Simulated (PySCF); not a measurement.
C3H8ClFSi, SMILES C[Si@H](F)CCCl.

The structure is a stationary point at ωB97X-D3(BJ)/def2-SVP. The structure was generated by enumeration; whether it is a known compound was not checked. Other conformers were not sampled.

These are SMD-B3LYP/def2-SVP run with PySCF values and carry that method's errors.

Solvation free energies are E(SMD) − E(gas) at the gas-phase geometry, for 1 M in both phases. In vacuum the dipole moment is 3.35 D.

**Question.** Rank water, acetonitrile, 2-propanol by solvation free energy, most negative first.

**Answer.** 2-propanol (-6.2 kcal/mol), acetonitrile (-5.9 kcal/mol), water (-1.3 kcal/mol)
